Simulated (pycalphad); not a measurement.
**Effect of Cu content in Al-Cu**

Computed with pycalphad from the COST 507 light-alloy database (1999), at 1 atm. The data set is of 1999 and partly superseded. Phase fractions are per mole of atoms.

**Question.** One of these alloys has its liquidus at 1006 °C, its solidus at 959 °C, and holds GAMMA_D83 0.90, ALCU_DELTA 0.10 at 377 °C. Which?
A) Al-64.13Cu (wt.%)
B) Al-93.69Cu (wt.%)
C) Al-81.2Cu (wt.%)

**Answer.** C, Al-81.2Cu (wt.%). The others: Al-64.13Cu (wt.%), liquidus 751, solidus 596; Al-93.69Cu (wt.%), liquidus 1060, solidus 1053

Database names, with the compositions (at.%) that they take in these runs: GAMMA_D83: Cu 65 Al 34; ALCU_DELTA: Cu 60 Al 40.
